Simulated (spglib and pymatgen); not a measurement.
HoInRh structure problem

HoInRh: hexagonal, a = 7.4367 Å, b = 7.4367 Å, c = 3.9158 Å, α = 90.00°, β = 90.00°, γ = 120.00°.

Task: Compute d for (2 -2 3) and (1 -1 3) and their interplanar angle.

Result: d(2 -2 3) = 1.210 Å, d(1 -1 3) = 1.279 Å, angle between normals 10.6°; both lie in the zone [-1 -1 0].

Task: Give the spacings of the planes (-2 1 2) and (120) and the angle between them.

Result: d(-2 1 2) = 1.732 Å, d(120) = 2.434 Å, angle between normals 98.8°; both lie in the zone [-4 2 -5].

Task: Compute d for (123) and (3 2 -1) and their interplanar angle.

Result: d(123) = 1.150 Å, d(3 2 -1) = 1.382 Å, angle between normals 83.6°; both lie in the zone [-4 5 -2].

Structure: Materials Project mp-11104, relaxed with DFT. Worked out with spglib and pymatgen to 0.01 Å.
